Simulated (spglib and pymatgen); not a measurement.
An unreduced description of a crystal follows.

```cif
data_Br2Zr2
_chemical_formula_sum 'Br2 Zr2'
_space_group_name_H-M_alt 'P 1'
_space_group_IT_number 1
_cell_length_a 13.07995
_cell_length_b 10.03677
_cell_length_c 11.38943
_cell_angle_alpha 17.548
_cell_angle_beta 14.593
_cell_angle_gamma 26.732
loop_
_space_group_symop_operation_xyz
  'x, y, z'
loop_
_atom_site_label
_atom_site_type_symbol
_atom_site_fract_x
_atom_site_fract_y
_atom_site_fract_z
_atom_site_occupancy
Br1 Br 0.02139 0.80030 0.99812 1
Br2 Br 0.73951 0.71338 0.99812 1
Zr1 Zr 0.15985 0.09812 0.99812 1
Zr2 Zr 0.60105 0.41556 0.99812 1
```

Task: What is the symmetry of this crystal? Give space group, standard cell and sites.

Result: Monoclinic, point group 2/m, Pearson symbol mS8; the primitive cell holds 4 atoms. Sites, in one of the equivalent choices of origin:

Space group C2/m (No. 12); a = 6.1092 Å, b = 3.5433 Å, c = 10.0368 Å, α = 90.00°, β = 105.62°, γ = 90.00°

```tsv
atom	site	symmetry	x	y	z
Zr	4i	m	0.2794	0.0000	0.3793
Br	4i	m	0.1409	0.0000	0.8156
```

The structure is the DFT-relaxed one (GGA, GGA+U or r2SCAN) of Materials Project entry mp-1065846. (spglib and pymatgen; tolerance 0.01 Å.)
